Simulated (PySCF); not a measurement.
Gas-phase reaction: 2 GeH₂ + 2 GeCl₃ → 3 GeHCl + GeHCl₃

Method: PySCF energies plus ideal-gas RRHO corrections (1 bar). † marks an energy on the PBE0/def2-TZVP geometry and frequencies. MP2 and CCSD(T) freeze the core. Open shells (unrestricted): GeCl₃ (multiplicity 2); the rest are closed-shell singlets. Ge: all electrons, no relativistic terms. GeH₂, GeCl₃, GeHCl: computed as isolated molecules; such fragments, hydroxides, amides, oligomers or adducts are transient or little studied in the gas. MP2 isn't extrapolated to the basis-set limit; its ΔH°(298 K) is -208.2 kJ in def2-SVP and -223.0 kJ in def2-TZVPP. CCSD(T) isn't extrapolated to the basis-set limit. The harmonic model lacks anharmonicity and excited electronic states, which grow with temperature; levels with a mode under 35 cm⁻¹ are left out.

ΔH° and ΔS° at 298 K: BLYP/def2-TZVP† -218 kJ, 10 J/K; CCSD(T)/def2-SVP† -215 kJ, 10 J/K; M06-2X/def2-TZVP† -201 kJ, 10 J/K; MP2/def2-SVP† -208 kJ, 10 J/K.

Problem. With the heat capacities included, give log10 K (1 bar) at 1000, 1400, 1800, 2000, 2500 K from BLYP/def2-TZVP†, CCSD(T)/def2-SVP†, M06-2X/def2-TZVP†, MP2/def2-SVP†.

Solution. 
```
T (K)  BLYP/def2-TZVP†  CCSD(T)/def2-SVP†  M06-2X/def2-TZVP†  MP2/def2-SVP†
-----  ---------------  -----------------  -----------------  -------------
1000              11.8               11.5               10.9           11.2
1400               8.4                8.3                7.8            8.1
1800               6.6                6.5                6.1            6.3
2000               6.0                5.9                5.5            5.7
2500               4.8                4.7                4.4            4.6
```
